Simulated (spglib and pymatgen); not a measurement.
**Ba₂TbTaO₆: a form to analyse**

```cif
data_Ba8O24Ta4Tb4
_chemical_formula_sum 'Ba8 Tb4 Ta4 O24'
_space_group_name_H-M_alt 'Fm-3m'
_space_group_IT_number 225
_space_group_name_Hall '-F 4 2 3'
_cell_length_a 8.56002
_cell_length_b 8.56002
_cell_length_c 8.56002
_cell_angle_alpha 90.000
_cell_angle_beta 90.000
_cell_angle_gamma 90.000
loop_
_atom_site_label
_atom_site_type_symbol
_atom_site_symmetry_multiplicity
_atom_site_Wyckoff_symbol
_atom_site_fract_x
_atom_site_fract_y
_atom_site_fract_z
_atom_site_occupancy
Ba1 Ba 8 c 0.25000 0.25000 0.25000 1
Tb1 Tb 4 b 0.50000 0.50000 0.50000 1
Ta1 Ta 4 a 0.00000 0.00000 0.00000 1
O1 O 24 e 0.00000 0.00000 0.23518 1
```

### Question
With the formal charges Ba +2, Tb +3, Ta +5, O -2, give the electrostatic site potentials and the Ewald energy per formula unit.

### Answer
Ewald energy -346.97 eV per Ba2TbTaO6 (-33477 kJ/mol). Potentials: Ba (8c) -18.09 V, Tb (4b) -32.34 V, Ta (4a) -51.55 V, O (24e) 22.23 V (zero of potential: the cell average). This is the point-charge term alone, without repulsion, polarisation or covalency.

Coordinates from mp-1207065 of the Materials Project (computed, not measured). Worked out with spglib and pymatgen to 0.01 Å.
